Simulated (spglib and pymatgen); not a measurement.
Space group Fm-3m (No. 225); a = 11.1030 Å, b = 11.1030 Å, c = 11.1030 Å, α = 90.00°, β = 90.00°, γ = 90.00°

```json
[
 {"atom": "Ni", "site": "48h", "symmetry": "m.m2", "x": "0.0000", "y": "0.1740", "z": "0.1740"},
 {"atom": "Ni", "site": "32f", "symmetry": ".3m", "x": "0.3838", "y": "0.3838", "z": "0.3838"},
 {"atom": "Ni", "site": "4a", "symmetry": "m-3m", "x": "0.0000", "y": "0.0000", "z": "0.0000"},
 {"atom": "Sn", "site": "8c", "symmetry": "-43m", "x": "0.2500", "y": "0.2500", "z": "0.2500"},
 {"atom": "P", "site": "24e", "symmetry": "4m.m", "x": "0.0000", "y": "0.0000", "z": "0.2619"}
]
```

Do the factor-group analysis of the Γ-point phonons.

Point group m-3m, 29 atoms in the primitive cell, 87 modes. Γ = 3A1g + A2g + 4Eg + 4T1g + 6T2g + 2A2u + 2Eu + 9T1u + 4T2u. Acoustic: T1u. IR active: 8T1u. Raman active: 3A1g + 4Eg + 6T2g. Silent: A2g + 4T1g + 2A2u + 2Eu + 4T2u. (Labels as in phonopy's character tables, standard setting.)

Coordinates from mp-568562 of the Materials Project (computed, not measured). By spglib and pymatgen, symprec 0.01 Å.
